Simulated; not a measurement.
Mg(GeH3)(OSiH3) (GeH6MgOSi), SMILES [SiH3][O][Mg][GeH3].

Geometry optimised at B3LYP-D3(BJ)/def2-SVP. The structure was generated by enumeration; whether it is a known compound was not checked. Other conformers were not sampled.

Two levels are set side by side: PBE/def2-SVPD and PBE0/def2-SVPD. Energy differences of separate SCF runs at the same geometry; the states with an electron removed or added have multiplicity 2 and 2. Differences are taken from unrounded values.

```tsv
quantity	PBE0	PBE	PBE minus PBE0
vertical ionisation energy (eV)	9.39	8.96	-0.43
vertical singlet–triplet gap (eV)	4.59	4.27	-0.32
```
